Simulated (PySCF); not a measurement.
Gas-phase reaction: TiCl4 + 4 ClF = TiF4 + 4 Cl2

Energies from PySCF (xtb for GFN2), thermal terms from the rigid-rotor harmonic-oscillator model, ideal gas at 1 bar. † marks an energy on the PBE0/def2-TZVP geometry and frequencies; other levels use their own. MP2 freezes the core. 6-31G* has spherical d functions here. All species are closed-shell singlets. B3LYP is the form with VWN-RPA correlation. MP2 isn't extrapolated to the basis-set limit; its ΔH°(298 K) is -571.4 kJ in def2-SVP and -563.5 kJ in def2-TZVPP. The harmonic model lacks anharmonicity and excited electronic states, which grow with temperature; levels with a mode under 35 cm⁻¹ are left out. Soft modes under 120 cm⁻¹ make the harmonic entropy rough for TiCl4.

ΔH° and ΔS° at 298 K: B3LYP/6-31G* -609 kJ, -26 J/K; B3LYP/def2-TZVP† -582 kJ, -26 J/K; GFN2-xTB -809 kJ, -33 J/K; HF/6-31G* -658 kJ, -27 J/K; MP2/def2-TZVPP† -563 kJ, -26 J/K.

### Question
With the heat capacities included, give log10 K (1 bar) at 500, 600, 1000, 1400, 2500 K from B3LYP/6-31G*, B3LYP/def2-TZVP†, GFN2-xTB, HF/6-31G*, MP2/def2-TZVPP†.

### Answer
```tsv
T (K)	B3LYP/6-31G*	B3LYP/def2-TZVP†	GFN2-xTB	HF/6-31G*	MP2/def2-TZVPP†
500	62.3	59.4	82.8	67.2	57.5
600	51.6	49.2	68.7	55.8	47.6
1000	30.4	29.0	40.5	32.8	28.0
1400	21.3	20.3	28.4	23.0	19.6
2500	11.2	10.7	15.1	12.2	10.3
```
